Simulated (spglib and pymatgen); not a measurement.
BaBAsO5: a form to analyse

A powder of BaBAsO5 is trigonal.

Simulated powder pattern, Co Kα, λ = 1.79026 Å (kinematic, ideal powder, no thermal factors, no anomalous dispersion; the 18 strongest lines at most, above 1 %, up to 2θ = 90°):

```csv
2θ (°),I/Imax (%)
27.85,100
32.26,28
33.09,83
40.48,11
43.13,14
43.78,30
45.66,13
49.26,11
52.68,54
60.12,14
62.16,11
65.59,9.7
68.00,9.7
69.44,8.8
75.00,9.2
76.38,18
81.78,9.1
86.23,13
```

Problem. Assign Miller indices and find the cell.

Solution. Centring P, a = 7.4401 Å, b = 7.4401 Å, c = 7.2015 Å, α = 90.00°, β = 90.00°, γ = 120.00°. Lines: 27.85° (1 1 -2 0), 32.26° (2 0 -2 0), 33.09° (1 0 -1 2)+(0 1 -1 2), 40.48° (1 1 -2 2), 43.13° (2 1 -3 0), 43.78° (0 2 -2 2)+(2 0 -2 2), 45.66° (1 2 -3 1)+(2 1 -3 1), 49.26° (3 0 -3 0), 52.68° (2 1 -3 2)+(1 2 -3 2), 60.12° (3 1 -4 0), 62.16° (0 1 -1 4)+(1 0 -1 4), 65.59° (2 2 -4 2), 68.00° (1 3 -4 2)+(3 1 -4 2), 69.44° (2 0 -2 4)+(0 2 -2 4), 75.00° (0 4 -4 2)+(4 0 -4 2), 76.38° (1 2 -3 4)+(2 1 -3 4), 81.78° (2 3 -5 2)+(3 2 -5 2), 86.23° (4 1 -5 2)+(1 4 -5 2). The structure behind the pattern has space group P3₁21 (No. 152); the lines alone need not fix it.

Structure: Materials Project mp-9784, relaxed with DFT. By spglib and pymatgen, symprec 0.01 Å.
